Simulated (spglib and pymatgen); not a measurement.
Input:

```
Te3As2
1.0
    7.06654     0.00000     0.00000
    0.00000    16.35334     0.00000
   -2.28524     0.00000    10.55228
Te As
24 16
Direct
  0.00000   0.00000   0.00000
  0.00000   0.50000   0.00000
  0.01024   0.25000   0.00618
  0.98976   0.75000   0.99382
  0.50710   0.12564   0.00579
  0.49290   0.87436   0.99421
  0.49290   0.62564   0.99421
  0.50710   0.37436   0.00579
  0.77402   0.00135   0.32848
  0.22598   0.99865   0.67152
  0.22598   0.50135   0.67152
  0.77402   0.49865   0.32848
  0.78604   0.25000   0.33061
  0.21396   0.75000   0.66939
  0.76333   0.75000   0.33382
  0.23667   0.25000   0.66618
  0.28176   0.12492   0.32963
  0.71824   0.87508   0.67037
  0.71824   0.62492   0.67037
  0.28176   0.37508   0.32963
  0.26207   0.62322   0.33579
  0.73793   0.37678   0.66421
  0.73793   0.12322   0.66421
  0.26207   0.87678   0.33579
  0.61994   0.25000   0.79725
  0.38006   0.75000   0.20275
  0.60287   0.75000   0.82217
  0.39713   0.25000   0.17783
  0.60300   0.99136   0.82967
  0.39700   0.00864   0.17033
  0.39700   0.49136   0.17033
  0.60300   0.50864   0.82967
  0.89687   0.12909   0.17246
  0.10313   0.87091   0.82754
  0.10313   0.62909   0.82754
  0.89687   0.37091   0.17246
  0.88925   0.62129   0.18334
  0.11075   0.37871   0.81666
  0.11075   0.12129   0.81666
  0.88925   0.87871   0.18334
```

Task: Find the space group, the conventional cell and the occupied Wyckoff positions.

Result: Monoclinic, point group 2/m, Pearson symbol mP40; the primitive cell holds 40 atoms. Sites, in one of the equivalent choices of origin:

Space group P2₁/m (No. 11); a = 7.0665 Å, b = 16.3533 Å, c = 10.7969 Å, α = γ = 90.00°, β = 102.22°

```csv
atom,site,symmetry,x,y,z
Te,2a,-1,0.0000,0.0000,0.0000
Te,2e,m,0.0102,0.2500,0.0062
Te,4f,1,0.5071,0.1256,0.0058
Te,4f,1,0.7740,0.0013,0.3285
Te,2e,m,0.7860,0.2500,0.3306
Te,2e,m,0.2367,0.2500,0.6662
Te,4f,1,0.2818,0.1249,0.3296
Te,4f,1,0.2621,0.6232,0.3358
As,2e,m,0.3801,0.7500,0.2027
As,2e,m,0.3971,0.2500,0.1778
As,4f,1,0.3970,0.0086,0.1703
As,4f,1,0.8969,0.1291,0.1725
As,4f,1,0.1108,0.1213,0.8167
```

The structure is the DFT-relaxed one (GGA, GGA+U or r2SCAN) of Materials Project entry mp-1195735. By spglib and pymatgen, symprec 0.01 Å.
